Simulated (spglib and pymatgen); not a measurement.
```cif
data_Eu4Ga12Pd4
_chemical_formula_sum 'Eu4 Ga12 Pd4'
_space_group_name_H-M_alt 'Cmcm'
_space_group_IT_number 63
_space_group_name_Hall '-C 2c 2'
_cell_length_a 6.38982
_cell_length_b 10.32093
_cell_length_c 5.91718
_cell_angle_alpha 90.000
_cell_angle_beta 90.000
_cell_angle_gamma 90.000
loop_
_atom_site_label
_atom_site_type_symbol
_atom_site_symmetry_multiplicity
_atom_site_Wyckoff_symbol
_atom_site_fract_x
_atom_site_fract_y
_atom_site_fract_z
_atom_site_occupancy
Eu1 Eu 4 c 0.00000 0.23357 0.25000 1
Ga1 Ga 4 c 0.00000 0.66273 0.25000 1
Ga2 Ga 8 e 0.28257 0.00000 0.00000 1
Pd1 Pd 4 c 0.00000 0.09721 0.75000 1
```

How many optical modes are there at Γ, of which symmetry, and which show in IR and Raman spectra?

Point group mmm, 10 atoms in the primitive cell, 30 modes. Γ = 4Ag + 5B1g + 2B2g + 4B3g + Au + 5B1u + 5B2u + 4B3u. Acoustic: B1u + B2u + B3u. IR active: 4B1u + 4B2u + 3B3u. Raman active: 4Ag + 5B1g + 2B2g + 4B3g. Silent: Au. (Labels as in phonopy's character tables, standard setting.)

Coordinates from mp-1078429 of the Materials Project (computed, not measured). By spglib and pymatgen, symprec 0.01 Å.
